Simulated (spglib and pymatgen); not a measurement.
```cif
data_O26V12
_chemical_formula_sum 'V12 O26'
_space_group_name_H-M_alt 'C2/m'
_space_group_IT_number 12
_space_group_name_Hall '-C 2y'
_cell_length_a 11.91018
_cell_length_b 3.66846
_cell_length_c 10.11823
_cell_angle_alpha 90.000
_cell_angle_beta 100.728
_cell_angle_gamma 90.000
loop_
_space_group_symop_operation_xyz
  'x, y, z'
  '-x, -y, -z'
  '-x, y, -z'
  'x, -y, z'
  'x+1/2, y+1/2, z'
  '-x+1/2, -y+1/2, -z'
  '-x+1/2, y+1/2, -z'
  'x+1/2, -y+1/2, z'
loop_
_atom_site_label
_atom_site_type_symbol
_atom_site_symmetry_multiplicity
_atom_site_Wyckoff_symbol
_atom_site_fract_x
_atom_site_fract_y
_atom_site_fract_z
_atom_site_occupancy
V1 V 4 i 0.28962 0.00000 0.63604 1
V2 V 4 i 0.41203 0.00000 0.36380 1
V3 V 4 i 0.35287 0.00000 0.00127 1
O1 O 4 i 0.38605 0.00000 0.19614 1
O2 O 4 i 0.17652 0.50000 0.19762 1
O3 O 4 i 0.06329 0.50000 0.40878 1
O4 O 4 i 0.12094 0.00000 0.61385 1
O5 O 4 i 0.24875 0.00000 0.40721 1
O6 O 2 b 0.00000 0.50000 0.00000 1
O7 O 4 i 0.18021 0.00000 0.00057 1
```

Which lines does a powder of this crystal give with neutron radiation (λ = 1.5401 Å)?

Simulated powder pattern, neutron, λ = 1.5401 Å (kinematic, ideal powder, no thermal factors, coherent scattering alone; the 30 strongest lines at most, above 1 %, up to 2θ = 90°):

| 2θ (°) | I/Imax (%) | hkl |
|---|---|---|
| 15.13 | 5.2 | (200) |
| 25.42 | 11 | (110) |
| 36.23 | 6.6 | (-1 1 3) |
| 36.97 | 10 | (-4 0 3) |
| 38.46 | 14 | (402) |
| 40.26 | 96 | (312) |
| 40.53 | 100 | (-3 1 3) |
| 45.57 | 38 | (005) |
| 45.65 | 27 | (-6 0 1) |
| 49.65 | 34 | (020) |
| 59.86 | 18 | (-7 1 1)+(-6 0 5) |
| 63.48 | 8.1 | (-4 2 3) |
| 64.50 | 12 | (422)+(-2 0 7) |
| 66.10 | 13 | (604) |
| 66.87 | 16 | (-6 0 6) |
| 69.67 | 39 | (025) |
| 69.73 | 28 | (-6 2 1) |
| 77.59 | 11 | (-7 1 6)+(-4 0 8) |
| 79.09 | 16 | (714) |
| 80.38 | 5.7 | (407) |
| 80.43 | 27 | (317) |
| 80.55 | 13 | (911) |
| 80.97 | 32 | (-3 1 8) |
| 81.08 | 16 | (-9 1 4) |
| 84.62 | 8.2 | (-10 0 4) |
| 85.18 | 11 | (10 0 1) |
| 86.67 | 31 | (332) |
| 86.84 | 33 | (-3 3 3) |
| 86.98 | 18 | (624) |
| 87.69 | 23 | (-6 2 6) |

Structure: Materials Project mp-18896, relaxed with DFT. (spglib and pymatgen; tolerance 0.01 Å.)
